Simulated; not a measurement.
Species: C2H3NO, SMILES `N=CC=O` (N–C–C–O torsion 180°) (charge 0, multiplicity 1).

Problem. Give a relaxed geometry from B3LYP-D3(BJ)/def2-TZVP.

Solution. One answer among several that fit: the end point of this relaxation, one of several conformers (outside a Z-matrix the atoms follow the SMILES, hydrogens last).
Z-matrix (Å, degrees):
```
C
N 1 1.2663
H 2 1.0207 1 112.00
H 1 1.0943 2 126.01 3 0.00
C 1 1.4937 4 115.67 2 -180.00
O 5 1.2044 1 122.69 4 0.01
H 5 1.1061 6 122.99 1 -180.00
```
